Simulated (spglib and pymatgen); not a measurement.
This cell was written in a non-standard basis with a shifted origin.

```
LiYSe2
1.0
    2.83856     2.83856   -17.30009
    0.00000     5.67711     0.00000
    0.00000    -5.67711    11.53339
Li Se Y
2 4 2
Direct
  0.32909   0.74611   0.20178
  0.32909   0.49611   0.45178
  0.32909   0.74950   0.70517
  0.32909   0.99950   0.45517
  0.32909   0.49272   0.94839
  0.32909   0.24272   0.19839
  0.32909   0.24611   0.70178
  0.32909   0.99611   0.95178
```

Task: What is the symmetry of this crystal? Give space group, standard cell and sites.

Result: Tetragonal, point group 4/mmm, Pearson symbol tI16; the primitive cell holds 8 atoms. Sites, in one of the equivalent choices of origin:

Space group I4₁/amd, origin choice 1 (No. 141); a = b = 5.677 Å, c = 11.533 Å, α = β = γ = 90.00°

| atom | site | symmetry | x | y | z |
|---|---|---|---|---|---|
| Li | 4b | -4m2 | 0.0000 | 0.0000 | 0.5000 |
| Y | 4a | -4m2 | 0.0000 | 0.0000 | 0.0000 |
| Se | 8e | 2mm. | 0.0000 | 0.0000 | 0.2466 |

The structure is the DFT-relaxed one (GGA, GGA+U or r2SCAN) of Materials Project entry mp-37879. Worked out with spglib and pymatgen to 0.01 Å.
